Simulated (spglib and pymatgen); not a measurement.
# KLu(WO₄)₂ in C2/c

Space group C2/c (No. 15); a = 11.017 Å, b = 10.484 Å, c = 7.419 Å, α = 90.00°, β = 130.76°, γ = 90.00°

```tsv
atom	site	symmetry	x	y	z
K	4e	2	0.0000	0.2098	0.2500
Lu	4e	2	0.0000	0.2232	0.7500
W	8f	1	0.3029	0.0041	0.2896
O	8f	1	0.1380	0.1015	0.6971
O	8f	1	0.3115	0.0659	0.5582
O	8f	1	0.4870	0.1128	0.0423
O	8f	1	0.1987	0.1500	0.1135
```

Do the factor-group analysis of the Γ-point phonons.

Point group 2/m, 24 atoms in the primitive cell, 72 modes. Γ = 17Ag + 19Bg + 17Au + 19Bu. Acoustic: Au + 2Bu. IR active: 16Au + 17Bu. Raman active: 17Ag + 19Bg. Silent: none. (Labels as in phonopy's character tables, standard setting.)

Which tensor components does the point group allow?


```
Item                                                                                                        Result
------------------------  ----------------------------------------------------------------------------------------
Point group                                                                                                    2/m
Centre of inversion                                                                                            yes
Chiral (Sohncke) group                                                                                          no
Spontaneous polarisation                                                                                 forbidden
Dielectric tensor                                                       4 independent; non-zero ε11, ε22, ε33, ε13
Piezoelectric tensor                                                                                      all zero
Elastic tensor            13 independent; non-zero C11, C12, C13, C15, C22, C23, C25, C33, C35, C44, C46, C55, C66
```

(Cartesian frame: b along y, a along x; Voigt indices.)

Coordinates from mp-18719 of the Materials Project (computed, not measured). By spglib and pymatgen, symprec 0.01 Å.
